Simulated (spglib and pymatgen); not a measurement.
## LaTe3: one structure

Space group Cmcm (No. 63); a = 4.4277 Å, b = 27.1725 Å, c = 4.4314 Å, α = 90.00°, β = 90.00°, γ = 90.00°

| atom | site | symmetry | x | y | z |
|---|---|---|---|---|---|
| La | 4c | m2m | 0.0000 | 0.1705 | 0.2500 |
| Te | 4c | m2m | 0.0000 | 0.0735 | 0.7500 |
| Te | 4c | m2m | 0.0000 | 0.5734 | 0.2500 |
| Te | 4c | m2m | 0.0000 | 0.2950 | 0.2500 |

**Question.** List the spots of the zero-order Laue zone for the beam along [1 -1 0].

**Answer.** one of each Friedel pair, out to 0.72 1/Å (kinematic intensities, thin crystal, no double diffraction; above 0.5 % of the strongest):

```json
[
 {"hkl": "110", "g (1/Å)": "0.229", "d (Å)": "4.370", "I (%)": "1.5"},
 {"hkl": "111", "g (1/Å)": "0.321", "d (Å)": "3.112", "I (%)": "12"},
 {"hkl": "1 1 -1", "g (1/Å)": "0.321", "d (Å)": "3.112", "I (%)": "12"},
 {"hkl": "002", "g (1/Å)": "0.451", "d (Å)": "2.216", "I (%)": "100"},
 {"hkl": "221", "g (1/Å)": "0.510", "d (Å)": "1.960", "I (%)": "0.8"},
 {"hkl": "2 2 -1", "g (1/Å)": "0.510", "d (Å)": "1.960", "I (%)": "0.8"},
 {"hkl": "113", "g (1/Å)": "0.715", "d (Å)": "1.399", "I (%)": "2.5"},
 {"hkl": "1 1 -3", "g (1/Å)": "0.715", "d (Å)": "1.399", "I (%)": "2.5"},
 {"hkl": "331", "g (1/Å)": "0.723", "d (Å)": "1.384", "I (%)": "16"},
 {"hkl": "3 3 -1", "g (1/Å)": "0.723", "d (Å)": "1.384", "I (%)": "16"}
]
```

The structure is the DFT-relaxed one (GGA, GGA+U or r2SCAN) of Materials Project entry mp-1078612. (spglib and pymatgen; tolerance 0.01 Å.)
